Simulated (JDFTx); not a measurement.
An input for JDFTx (a modified build) (CaPb(100), linear PCM (GLSSA13), dimethyl sulfoxide, 1 M KF; bohr, hartree) and the course of its log:

```
lattice \
  6.7399727851 0.0000000000 0.0000000000 \
  0.0000000000 8.7447265390 0.0000000000 \
  0.0000000000 0.0000000000 37.0386320427
coords-type Lattice
ion Ca 0.0000000000 0.0000000000 0.0000000000 0
ion Pb 0.5000000000 0.5000000000 -0.0874147521 0
ion Pb 0.5000000000 0.5000000000 0.0874147521 0
ion-species pseudo/ca_pbe_v1.upf
ion-species pseudo/pb_pbe_v1.upf
elec-cutoff 20 100
elec-ex-corr gga-PBE
coulomb-interaction Slab 001
coulomb-truncation-embed 0 0 0
kpoint-folding 6 6 1
elec-smearing Fermi 0.01
elec-n-bands 28
target-mu -0.131930
electronic-scf nIterations 100 energyDiffThreshold 1e-07
fluid LinearPCM
pcm-variant GLSSA13
fluid-solvent DMSO
fluid-cation K+ 1
fluid-anion F- 1
fluid-minimize nIterations 400 knormThreshold 1e-12
wavefunction read f2.wfns
elec-initial-eigenvals f2.eigenvals
elec-initial-fillings read f2.fillings
fluid-initial-state f2.fluidState
dump-name f2_u1.$VAR
dump End State Ecomponents EigStats BandEigs Forces ElecDensity IonicPositions Fillings Kpoints Dtot FluidDebug BoundCharge FluidDensity
```

```
[one cycle in 5 is shown, and the last three; fluid-solver lines are left out]
	FillingsUpdate:  mu: -0.131930000  nElectrons: 36.303953
SCF: Cycle:  0   G: -153.755551301320054   dG: +1.299e-01   |Residual|: 7.112e-02   |deigs|: 1.347e-06
	FillingsUpdate:  mu: -0.131930000  nElectrons: 37.424467
SCF: Cycle:  5   G: -153.886498332049257   dG: -2.810e-03   |Residual|: 1.219e-02   |deigs|: 1.920e-03
	FillingsUpdate:  mu: -0.131930000  nElectrons: 37.350246
SCF: Cycle: 10   G: -153.892131380367914   dG: -3.962e-04   |Residual|: 2.049e-03   |deigs|: 2.891e-03
	FillingsUpdate:  mu: -0.131930000  nElectrons: 37.043002
SCF: Cycle: 15   G: -153.892493724711983   dG: +6.156e-05   |Residual|: 3.725e-03   |deigs|: 1.815e-03
	FillingsUpdate:  mu: -0.131930000  nElectrons: 37.052198
SCF: Cycle: 20   G: -153.892744884680155   dG: -4.179e-05   |Residual|: 2.283e-03   |deigs|: 3.619e-04
	FillingsUpdate:  mu: -0.131930000  nElectrons: 37.078486
SCF: Cycle: 25   G: -153.892775724630837   dG: -5.285e-05   |Residual|: 1.386e-03   |deigs|: 4.991e-04
	FillingsUpdate:  mu: -0.131930000  nElectrons: 37.048218
SCF: Cycle: 30   G: -153.892795886812110   dG: +4.085e-05   |Residual|: 2.010e-03   |deigs|: 7.445e-04
	FillingsUpdate:  mu: -0.131930000  nElectrons: 37.057713
SCF: Cycle: 35   G: -153.892816640822076   dG: -3.083e-06   |Residual|: 1.517e-03   |deigs|: 1.010e-03
	FillingsUpdate:  mu: -0.131930000  nElectrons: 37.044512
SCF: Cycle: 40   G: -153.892710591222823   dG: +1.001e-04   |Residual|: 2.633e-03   |deigs|: 1.097e-03
	FillingsUpdate:  mu: -0.131930000  nElectrons: 37.012988
SCF: Cycle: 45   G: -153.892792465662239   dG: -7.629e-05   |Residual|: 2.537e-03   |deigs|: 1.719e-03
	FillingsUpdate:  mu: -0.131930000  nElectrons: 36.801524
SCF: Cycle: 50   G: -153.892459393410775   dG: -1.532e-03   |Residual|: 6.978e-03   |deigs|: 4.346e-03
	FillingsUpdate:  mu: -0.131930000  nElectrons: 36.636668
SCF: Cycle: 55   G: -153.891805859050891   dG: -1.889e-03   |Residual|: 1.105e-02   |deigs|: 1.467e-03
	FillingsUpdate:  mu: -0.131930000  nElectrons: 36.997426
SCF: Cycle: 60   G: -153.893045508862940   dG: -1.396e-02   |Residual|: 1.831e-03   |deigs|: 1.027e-02
	FillingsUpdate:  mu: -0.131930000  nElectrons: 36.943646
SCF: Cycle: 65   G: -153.893191687434637   dG: -8.444e-05   |Residual|: 2.931e-03   |deigs|: 5.412e-04
	FillingsUpdate:  mu: -0.131930000  nElectrons: 36.923422
SCF: Cycle: 70   G: -153.890292841031339   dG: +2.116e-03   |Residual|: 1.059e-02   |deigs|: 1.643e-03
	FillingsUpdate:  mu: -0.131930000  nElectrons: 36.989529
SCF: Cycle: 75   G: -153.892383990967119   dG: +4.451e-05   |Residual|: 4.993e-03   |deigs|: 8.421e-04
	FillingsUpdate:  mu: -0.131930000  nElectrons: 37.004146
SCF: Cycle: 80   G: -153.892819984270403   dG: +4.532e-05   |Residual|: 2.877e-03   |deigs|: 3.519e-04
	FillingsUpdate:  mu: -0.131930000  nElectrons: 36.977655
SCF: Cycle: 85   G: -153.892848216820397   dG: +6.447e-05   |Residual|: 3.310e-03   |deigs|: 2.544e-04
	FillingsUpdate:  mu: -0.131930000  nElectrons: 36.909588
SCF: Cycle: 90   G: -153.892706490720428   dG: +6.584e-04   |Residual|: 5.018e-03   |deigs|: 2.387e-03
	FillingsUpdate:  mu: -0.131930000  nElectrons: 36.824589
SCF: Cycle: 95   G: -153.877462590623139   dG: +1.564e-02   |Residual|: 2.490e-02   |deigs|: 8.443e-03
	FillingsUpdate:  mu: -0.131930000  nElectrons: 37.009366
SCF: Cycle: 97   G: -153.892870864614537   dG: +1.213e-04   |Residual|: 2.391e-03   |deigs|: 1.053e-03
	FillingsUpdate:  mu: -0.131930000  nElectrons: 37.008227
SCF: Cycle: 98   G: -153.892883425336947   dG: -1.256e-05   |Residual|: 2.327e-03   |deigs|: 1.423e-04
	FillingsUpdate:  mu: -0.131930000  nElectrons: 37.002505
SCF: Cycle: 99   G: -153.892918712642000   dG: -3.529e-05   |Residual|: 2.219e-03   |deigs|: 1.398e-04
SCF: None of the convergence criteria satisfied after 100 iterations.
IonicMinimize: Iter:   0  G: -153.892918712642000  |grad|_K:  0.000e+00
IonicMinimize: Converged (|grad|_K<1.000000e-04).
```

This run gave no converged result. The electronic loop ended without meeting its threshold, so the last energy, electron count and forces aren't results.
